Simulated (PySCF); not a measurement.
Gas-phase reaction: SiH2 + 2 Cl + SiHCl ⇌ H3SiSiCl3

Energies from PySCF (xtb for GFN2), thermal terms from the rigid-rotor harmonic-oscillator model, ideal gas at 1 bar. † marks an energy on the PBE0/def2-TZVP geometry and frequencies; other levels use their own. 6-31G* has spherical d functions here. Open shells (unrestricted): Cl (multiplicity 2); the rest are closed-shell singlets. GFN2 has no spin-polarisation term. Spin-orbit splitting is ignored; it lowers the true energy and changes the entropy of Cl. B3LYP is the form with VWN-RPA correlation. SiHCl, H3SiSiCl3: computed as isolated molecules; such fragments, hydroxides, amides, oligomers or adducts are transient or little studied in the gas.

```csv
level,"ΔH°(298 K), kJ"
B3LYP/6-31G*,-934
B3LYP/def2-TZVP†,-958
GFN2-xTB,-900
HF/6-31G*,?
HF/def2-TZVP†,-828
M06-2X/def2-TZVP†,?
PBE0/def2-QZVP†,-1034
PBE0/def2-SVP†,?
PBE0/def2-TZVP,-1035
r2SCAN/def2-TZVP†,-1067
LDA/def2-TZVP†,?
```

**Question.** What belongs in the gaps?

**Answer.** 
- HF/6-31G*, ΔH°(298 K), kJ: -788
- M06-2X/def2-TZVP†, ΔH°(298 K), kJ: -1017
- PBE0/def2-SVP†, ΔH°(298 K), kJ: -1022
- LDA/def2-TZVP†, ΔH°(298 K), kJ: -1173
